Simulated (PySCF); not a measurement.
Gas-phase reaction: Ge₃H₈ → 3 GeH₂ + H₂

Energies from PySCF, thermal terms from the rigid-rotor harmonic-oscillator model, ideal gas at 1 bar. † marks an energy on the PBE0/def2-TZVP geometry and frequencies; other levels use their own. CCSD(T) freezes the core. 6-31G* has spherical d functions here. All species are closed-shell singlets. Ge: all electrons, no relativistic terms. GeH₂: computed as isolated molecules; such fragments, hydroxides, amides, oligomers or adducts are transient or little studied in the gas. CCSD(T) isn't extrapolated to the basis-set limit. The harmonic model lacks anharmonicity and excited electronic states, which grow with temperature; levels with a mode under 35 cm⁻¹ are left out. Internal rotation in Ge₃H₈ is treated as a harmonic vibration of one conformer, which makes the entropy rough.

```csv
level,"ΔE electronic, kJ","ΔH°(298 K), kJ","ΔS°(298 K), J/K","ΔG°(1600 K), kJ"
CCSD(T)/def2-SVP†,578,541,405,-83
HF/6-31G*,528,490,409,-145
M06-2X/def2-TZVP†,563,526,405,-98
PBE/def2-TZVP†,581,544,405,-80
PBE0/def2-TZVP,612,575,405,-49
ωB97X-V/def2-TZVP†,611,574,405,-50
```
ΔH° is lowest at HF/6-31G* and highest at PBE0/def2-TZVP. No reference value is set beside these.
